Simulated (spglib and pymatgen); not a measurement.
## Na3Rh(NO2)6 structure problem

An unreduced description of a crystal follows.

```
Na3Rh(NO2)6
1.0
    8.10282    -4.67817     5.02785
   -4.05141     7.01725     0.00000
    0.00000     4.67817    10.05571
N Na O Rh
6 3 12 1
Direct
  0.41701   0.39717   0.80093
  0.76637   0.34327   0.85483
  0.41701   0.02086   0.80093
  0.16963   0.14979   0.42462
  0.76637   0.71958   0.85483
  0.01375   0.59065   0.23114
  0.85693   0.90069   0.29740
  0.32646   0.83975   0.35835
  0.09169   0.37022   0.82788
  0.50323   0.56392   0.63418
  0.44631   0.46648   0.34459
  0.73707   0.27395   0.31117
  0.68015   0.17652   0.02158
  0.22036   0.62756   0.95756
  0.22036   0.24053   0.95756
  0.96302   0.11288   0.69819
  0.93891   0.43528   0.39220
  0.24447   0.30516   0.26356
  0.96302   0.49990   0.69819
  0.68015   0.54714   0.02158
  0.50323   0.19330   0.63418
  0.59169   0.37022   0.82788
```

Problem. Reduce this cell to its standard setting and name the space group.

Solution. Trigonal, point group -3m, Pearson symbol hR22; the primitive cell holds 22 atoms. Sites, in one of the equivalent choices of origin:

Space group R-3m, hexagonal axes (No. 166); a = b = 8.1028 Å, c = 15.0836 Å, α = β = 90.00°, γ = 120.00°

| atom | site | symmetry | x | y | z |
|---|---|---|---|---|---|
| Na | 6c | 3m | 0.0000 | 0.0000 | 0.2652 |
| Na | 3b | -3m | 0.0000 | 0.0000 | 0.5000 |
| Rh | 3a | -3m | 0.0000 | 0.0000 | 0.0000 |
| N | 18h | .m | 0.1254 | 0.2509 | 0.0762 |
| O | 18h | .m | 0.1235 | 0.2471 | 0.1586 |
| O | 18h | .m | 0.2043 | 0.4087 | 0.0373 |

Coordinates from mp-14374 of the Materials Project (computed, not measured). (spglib and pymatgen; tolerance 0.01 Å.)
